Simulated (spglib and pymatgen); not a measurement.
La(SiPt)$_{2}$: a form to analyse

```
CELL_PARAMETERS angstrom
      4.30594     0.00000     0.00000
      0.00000     4.30594     0.00000
      0.00000     0.00000     9.86875
ATOMIC_POSITIONS crystal
  La 0.00000 0.50000 0.25605
  La 0.50000 0.00000 0.74395
  Si 0.00000 0.00000 0.50000
  Si 0.50000 0.50000 0.50000
  Si 0.00000 0.50000 0.87184
  Si 0.50000 0.00000 0.12816
  Pt 0.00000 0.00000 0.00000
  Pt 0.50000 0.50000 0.00000
  Pt 0.00000 0.50000 0.62046
  Pt 0.50000 0.00000 0.37954
```

Task: Convert this structure to an XYZ file.

Result: 
```xyz
10
Lattice="4.3059 0.0000 0.0000 0.0000 4.3059 0.0000 0.0000 0.0000 9.8688" Properties=species:S:1:pos:R:3 pbc="T T T"
La     0.0000     2.1530     2.5269
La     2.1530     0.0000     7.3419
Si     0.0000     0.0000     4.9344
Si     2.1530     2.1530     4.9344
Si     0.0000     2.1530     8.6040
Si     2.1530     0.0000     1.2648
Pt     0.0000     0.0000     0.0000
Pt     2.1530     2.1530     0.0000
Pt     0.0000     2.1530     6.1232
Pt     2.1530     0.0000     3.7456
```

Coordinates from mp-1080606 of the Materials Project (computed, not measured). Worked out with spglib and pymatgen to 0.01 Å.
